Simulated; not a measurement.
Spin states of Ga(Me)3(NH3), started from a rough parent molecule geometry. Each multiplicity (1, 3) was relaxed separately from this start (or a copy with other small noise):

```xyz
17

Ga    -0.2739     0.1622     0.1865
C      0.0596     2.1296    -0.0986
H      0.9052     2.3142    -0.7479
H      0.2466     2.6412     0.8695
H     -0.7953     2.5960    -0.5319
C      0.3912    -0.6750     1.9604
H      0.9028    -0.0421     2.5888
H      1.1058    -1.5266     1.8087
H     -0.4218    -1.0884     2.5475
C     -1.8476    -0.7858    -0.7078
H     -2.5844    -0.0115    -0.9858
H     -2.3609    -1.4801    -0.0655
H     -1.5490    -1.2905    -1.6429
N      1.3708    -0.6439    -1.1695
H      1.4835    -1.6438    -1.0071
H      2.2510    -0.1607    -0.9278
H      1.1166    -0.4949    -2.0764
```

Charge 0. Energies are electronic, without zero-point terms. Runs at multiplicity 5 are not shown (unconverged, doubtful or too high), so this orders the listed states alone. The multiplicity alone is fixed; the spatial state is the one that the search reached.

Results with B3LYP (VWN5)/def2-TZVP (unrestricted):

| state | ΔE (kcal/mol) | <S²> | point group | bonding | Hessian |
|---|---|---|---|---|---|
| singlet | 0.0 | 0.00 | C3v | same bonds, four-coordinate with largest angles of 118° and 118° | minimum |
| triplet | 72.9 | 2.00 | C1 | complex of C2H9GaN + CH3 (closest contact C···H 2.6 Å) | very flat minimum (lowest mode 15 cm⁻¹; its symmetry is not resolved) |

- singlet: distances Ga1–C2 2.012 Å, Ga1–C6 2.012 Å, Ga1–C10 2.012 Å, Ga1–N14 2.235 Å; angles at Ga1 98, 98, 98, 118, 118, 118°.
- triplet: distances Ga1–C6 2.032 Å, Ga1–C10 2.032 Å, Ga1–N14 2.261 Å; angles at Ga1 98, 98, 117°.

triplet: Which piece holds the spin is not read from the run.
triplet: Distances between the pieces and their soft modes are only loosely converged.
